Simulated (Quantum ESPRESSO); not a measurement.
# K2LiGaF6: field gradients at the nuclei

```
CELL_PARAMETERS angstrom
      0.00000     4.05421     4.05421
      4.05421     0.00000     4.05421
      4.05421     4.05421     0.00000
ATOMIC_POSITIONS crystal
  K  0.75000 0.75000 0.75000
  K  0.25000 0.25000 0.25000
  Li 0.50000 0.50000 0.50000
  Ga 0.00000 0.00000 0.00000
  F  0.76151 0.23849 0.23849
  F  0.23849 0.76151 0.76151
  F  0.23849 0.76151 0.23849
  F  0.76151 0.23849 0.76151
  F  0.23849 0.23849 0.76151
  F  0.76151 0.76151 0.23849
```
The cell comes from the Materials Project (a computed structure). It is K2LiGaF6 in Fm-3m; whether this form has been observed was not checked. Stability against distortions was not tested.

Principal values are ordered |Vxx| ≤ |Vyy| ≤ |Vzz|, η = (Vxx − Vyy)/Vzz, and C_Q = eQVzz/h is given by its size. Cores are frozen. Against all-electron runs on small test molecules, this scheme's |Vzz| missed by −6 to +4 % (−29 % in KF) on F.

Quadrupole moments taken as inputs (sizes, barn, from the tables of PySCF and pymatgen): ³⁹K 0.0585, ⁷Li 0.0401, ⁶⁹Ga 0.171.

Problem. What do the calculations give at each independent site (field gradients by a PBE PAW density (pw.x of a modified build of Quantum ESPRESSO, JTH datasets) with the all-electron reconstruction of Petrilli and co-workers, 22.5 Ha, k-mesh 5×5×5 through Γ)?

Solution. 
| site | site symmetry | Vzz (a.u.) | η_Q | ∣C_Q∣ (MHz) |
|---|---|---|---|---|
| K (atoms 1, 2) | -43m | 0 | – | 0 (³⁹K) |
| Li (atom 3) | m-3m | 0 | – | 0 (⁷Li) |
| Ga (atom 4) | m-3m | 0 | – | 0 (⁶⁹Ga) |
| F (atoms 5, 6, 7, 8, 9, 10) | 4mm | 1.024 | 0.00 | – |
